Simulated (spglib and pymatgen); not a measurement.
# Yb(FeGe)$_{6}$: one structure

Space group P6/mmm (No. 191); a = 5.044 Å, b = 5.044 Å, c = 8.052 Å, α = 90.00°, β = 90.00°, γ = 120.00°

```tsv
atom	site	symmetry	x	y	z
Yb	1a	6/mmm	0.0000	0.0000	0.0000
Fe	6i	2mm	0.5000	0.5000	0.2503
Ge	2c	-6m2	0.3333	0.6667	0.0000
Ge	2d	-6m2	0.3333	0.6667	0.5000
Ge	2e	6mm	0.0000	0.0000	0.3440
```

**Question.** Compute the powder pattern for neutron radiation (λ = 1.5401 Å).

**Answer.** Simulated powder pattern, neutron, λ = 1.5401 Å (kinematic, ideal powder, no thermal factors, coherent scattering alone; the 30 strongest lines at most, above 1 %, up to 2θ = 90°):

```csv
2θ (°),I/Imax (%),hkl
20.31,2.3,(1 0 -1 0)
22.06,4.8,(0002)
30.15,3.9,(1 0 -1 2)
33.35,5.8,(0003)
35.56,34,(1 1 -2 0)
39.36,25,(1 0 -1 3)
41.29,68,(2 0 -2 0)
42.24,91,(1 1 -2 2)
44.98,33,(0004)
47.29,100,(2 0 -2 2)
49.54,17,(1 1 -2 3)
49.82,24,(1 0 -1 4)
54.07,15,(2 0 -2 3)
58.61,3.4,(1 1 -2 4)
60.54,2.3,(2 1 -3 2)
62.70,24,(2 0 -2 4)
63.85,13,(3 0 -3 0)
66.40,21,(2 1 -3 3)
68.44,42,(3 0 -3 2)
73.78,10,(1 0 -1 6)
73.98,9.2,(3 0 -3 3)
74.20,27,(2 1 -3 4)
75.27,78,(2 2 -4 0)
79.57,3.3,(2 2 -4 2)
81.09,64,(1 1 -2 6)
81.49,2.2,(3 0 -3 4)
84.67,20,(2 0 -2 6)
84.86,8.1,(2 2 -4 3)
88.43,15,(3 1 -4 3)
89.68,22,(4 0 -4 0)
```

The structure is the DFT-relaxed one (GGA, GGA+U or r2SCAN) of Materials Project entry mp-1104694. (spglib and pymatgen; tolerance 0.01 Å.)
